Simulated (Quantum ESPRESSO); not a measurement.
A self-consistent single point of MgO (P1, 2 atoms in the cell) with Quantum ESPRESSO.

Method: PBE, SSSP 1.1.2 efficiency (PBE) pseudopotentials (plane waves; Quantum ESPRESSO).

The change in words: lattice scaled by 0.98. Reference geometry:
```
MgO
1.0
    0.00000     2.09700     2.09700
    2.09700     0.00000     2.09700
    2.09700     2.09700     0.00000
Mg O
1 1
Direct
  0.00189   0.99238   0.00679
  0.49811   0.50762   0.49321
```

Reference input (self-consistent single point, DFT, PBE, plane waves, SSSP 1.1.2 efficiency (PBE) pseudopotentials): ecutwfc = 55 Ry; ecutrho = 440 Ry; occupations = fixed; potentials = {Mg: Mg.pbe-n-kjpaw_psl.0.3.0.UPF, O: O.pbe-n-kjpaw_psl.0.1.UPF}; K_POINTS = automatic 11 11 11 0 0 0; nbnd = 8; conv_thr = 1e-10 Ry. This run's input differs from it in these lines:

```diff
@@ -10,3 +10,3 @@
  ibrav = 0
- celldm(1) = 5.60418283
+ celldm(1) = 5.49209918
  nat = 2
```

Log, with long lists cut:

```
     Self-consistent Calculation

     iteration #  1     ecut=    55.00 Ry     beta= 0.70

     total energy              =     -75.35970223 Ry
     estimated scf accuracy    <       0.37647427 Ry

     iteration #  2     ecut=    55.00 Ry     beta= 0.70

     total energy              =     -75.46875235 Ry
     estimated scf accuracy    <       0.31029210 Ry

     iteration #  3     ecut=    55.00 Ry     beta= 0.70

     total energy              =     -75.52752641 Ry
     estimated scf accuracy    <       0.00143185 Ry

   [... 5 blocks of this kind left out ...]

     iteration #  9     ecut=    55.00 Ry     beta= 0.70

     total energy              =     -75.52961968 Ry
     estimated scf accuracy    <          7.3E-10 Ry

     iteration # 10     ecut=    55.00 Ry     beta= 0.70
     End of self-consistent calculation

     Number of k-points >= 100: set verbosity='high' to print the bands.

     highest occupied, lowest unoccupied level (ev):     6.3880   11.8570

!    total energy              =     -75.52961968 Ry
     estimated scf accuracy    <          9.3E-11 Ry

     convergence has been achieved in  10 iterations

     Forces acting on atoms (cartesian axes, Ry/au):

     atom    1 type  1   force =     0.00102873   -0.01081887    0.00709248
     atom    2 type  2   force =    -0.00102873    0.01081887   -0.00709248

     Total force =     0.018353     Total SCF correction =     0.000000

          total   stress  (Ry/bohr**3)                   (kbar)     P=      188.78
   0.00126282   0.00000092  -0.00000061          185.77        0.14       -0.09
   0.00000092   0.00130580   0.00000635            0.14      192.09        0.93
  -0.00000061   0.00000635   0.00128131           -0.09        0.93      188.49

   JOB DONE.
```

The run converged in 10 iterations. Against the reference run the free energy goes up by 42.7 meV/atom, the pressure goes from 6.54 to 18.88 GPa, the largest force goes from 0.261 to 0.334 eV/Å and the gap on the mesh goes from 4.848 to 5.469 eV.

The starting cell comes from a database of computed structures (which also holds hypothetical and non-ambient phases and stackings), without a prior relaxation at this level. Its atoms were displaced at random from the sites of space group no. 225. For this run, on top of that: lattice scaled by 0.98. With a pressure of about 19 GPa the cell is away from its equilibrium volume at this level.

Cost on one core of a shared machine: roughly 40 s.
